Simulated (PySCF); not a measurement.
Gas-phase reaction: TeF4 + 3 H2 → H2Te + 4 HF

Computed with PySCF and rigid-rotor harmonic-oscillator thermochemistry at 1 bar. † marks an energy on the PBE0/def2-TZVP geometry and frequencies. MP2 freezes the core. All species are closed-shell singlets. B3LYP is the form with VWN-RPA correlation. Te: scalar-relativistic def2 core potential, no spin-orbit coupling. MP2 isn't extrapolated to the basis-set limit.

B3LYP/def2-TZVP† gives ΔH°(298 K) = -19 kJ.

Q: What do PBE/def2-TZVP†, ωB97X-V/def2-TZVP†, MP2/def2-SVP† give?

A: PBE/def2-TZVP†: 13 kJ; ωB97X-V/def2-TZVP†: -8 kJ; MP2/def2-SVP†: -145 kJ. For scale, ΔH°(298 K) is -19 kJ at this level, -24 kJ at ωB97M-V/def2-TZVP†, and runs from -163 to 221 kJ over the 18 levels computed.
